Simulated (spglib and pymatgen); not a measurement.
An unreduced description of a crystal follows.

```
Tm2B6Rh
1.0
    9.08656    11.40940     0.00000
    9.08656    11.40940    -3.60508
   -9.08656     0.00000     3.60508
B Rh Tm
24 4 8
Cartesian
  3.34940   6.43981  -0.93184
  4.07632   9.29786  -0.93184
  8.61960  16.49948  -0.93184
  5.04495  10.79478  -0.93184
 -0.98035   9.70404   2.67324
  1.22859  12.14451   2.67324
  5.77187  13.65283  -0.93184
  3.56293   4.68390  -0.93184
 11.37101  14.84511  -0.93184
 -6.39321   1.65014   2.67324
  6.82773  10.95223  -0.93184
  6.83682  16.65693  -0.93184
  9.58823  15.00256  -0.93184
  4.72147   7.62068  -0.93184
 10.97120  18.76424  -0.93184
  9.26475  18.17666  -0.93184
  8.94308  13.32538  -0.93184
  1.01506  10.38860   2.67324
 11.38010  20.54981  -0.93184
 -2.65864   7.03310   2.67324
  4.39980  12.47196  -0.93184
  5.55834  15.40874  -0.93184
 -1.19388   7.94813   2.67324
  7.23663  12.73780  -0.93184
  3.29124   8.00290   0.87070
  5.83003  12.08974   0.87070
 -1.25204   6.38504   0.87070
 10.37331  13.70760  -2.73438
  1.63295   5.32625   0.87070
  8.59870  11.48733  -2.73438
 -1.59824   3.35699   0.87070
  5.06585  17.19203   0.87070
  4.05542  14.31001   0.87070
 15.26279  20.47109  -2.73438
  2.94504  11.03095   0.87070
  0.52257   8.60531   0.87070
```

Reduce this cell to its standard setting and name the space group.

Orthorhombic, point group mmm, Pearson symbol oP36; the primitive cell holds 36 atoms. Sites, in one of the equivalent choices of origin:

Space group Pbam (No. 55); a = 9.087 Å, b = 11.409 Å, c = 3.605 Å, α = β = γ = 90.00°

```
atom  site  symmetry       x       y       z
----  ----  --------  ------  ------  ------
Tm      4h       ..m  0.3222  0.4137  0.5000
Tm      4h       ..m  0.4444  0.1263  0.5000
B       4g       ..m  0.1098  0.4700  0.0000
B       4g       ..m  0.1333  0.3161  0.0000
B       4g       ..m  0.0533  0.0656  0.0000
B       4g       ..m  0.4823  0.2874  0.0000
B       4g       ..m  0.2495  0.0794  0.0000
B       4g       ..m  0.2945  0.2359  0.0000
Rh      4h       ..m  0.1397  0.1791  0.5000
```

The structure is the DFT-relaxed one (GGA, GGA+U or r2SCAN) of Materials Project entry mp-1208020. By spglib and pymatgen, symprec 0.01 Å.
